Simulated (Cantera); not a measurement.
Cantera with NASA thermochemical tables; ideal gases at 1 bar, condensed phases pure. Values are per mole of reaction as written; species without (g) are pure solids or liquids, kept so even where they would boil at 1 bar.

Between 548 and 798 K, where is each reaction favourable under standard conditions?
- 2 KF + N₂O(g) + 4 F(g) ⇌ 2 NF₃(g) + K₂O


- 2 KF + N₂O(g) + 4 F(g) ⇌ 2 NF₃(g) + K₂O: ΔG° is 318 kJ at 548 K and 414 kJ at 798 K; it stays positive (K < 1). ΔH° is 107 kJ and ΔS° -384 J/K at 798 K.
